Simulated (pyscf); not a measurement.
Thermochemistry of product channels of H₂C=C=NH (SMILES C=C=N) + H• (SMILES [H]) on the doublet surface, in kJ/mol, from ωB97M-D3(BJ)/def2-TZVP energies (ideal gas, 1 atm, RRHO with modes under 100 cm⁻¹ raised to 100, one conformer, R ln 2 for rigid chiral ones). Single points on ωB97X-D3(BJ)/def2-SVP structures (PySCF, gas phase).

| products | ΔE | ΔH(298 K) | ΔG(600 K) | ΔG(900 K) |
|---|---|---|---|---|
| C₂H₄N (SMILES [CH]1CN1) [doublet] | (withheld) | -47.9 | +17.5 | +53.7 |
| •HC=CH–NH₂ (SMILES [CH]=CN) | (withheld) | -84.9 | -26.8 | +4.4 |
| H₃C–C•=NH (SMILES C[C]=N) | -178.7 | -155.5 | -96.8 | -64.7 |
| •HC=C=NH (SMILES [CH]=C=N) + H₂ (SMILES [H][H]) | +2.7 | -4.7 | -16.7 | -23.5 |
| •H₂C–CH=NH (SMILES [CH2]C=N) | -211.4 | -187.6 | -122.8 | -87.5 |
| H₃C–CH=N• (SMILES CC=[N]) | (withheld) | -200.4 | -140.0 | -106.6 |
| •C≡CH (SMILES [C]#C) + NH₃ (SMILES N) | +135.9 | +152.5 | +131.6 | +123.4 |

**Question.** Fill in the missing entries.

**Answer.** 
- C₂H₄N (SMILES [CH]1CN1) [doublet], ΔE: -73.7
- •HC=CH–NH₂ (SMILES [CH]=CN), ΔE: -109.9
- H₃C–CH=N• (SMILES CC=[N]), ΔE: -224.2

The channel to cyclic C₂H₄N (SMILES [CH]1CN1) [doublet] turns unfavourable between 298 and 1200 K (ΔG from -16.7 kJ/mol to +90.6 kJ/mol). The channel to •HC=CH–NH₂ turns unfavourable between 298 and 1200 K (ΔG from -56.7 kJ/mol to +36.1 kJ/mol).

These are energies of the channels, which say nothing of barriers. H₂C=C=NH lies 108.6 kJ/mol over its isomer H₃C–C≡N, and others may lie lower still (electronic energy, ωB97M-D3(BJ)). •HC=C=NH lies 132.2 kJ/mol over its isomer •H₂C–C≡N, and others may lie lower still (electronic energy, ωB97M-D3(BJ)). C₂H has a Π state close over its Σ ground state, and the state reached was not checked.
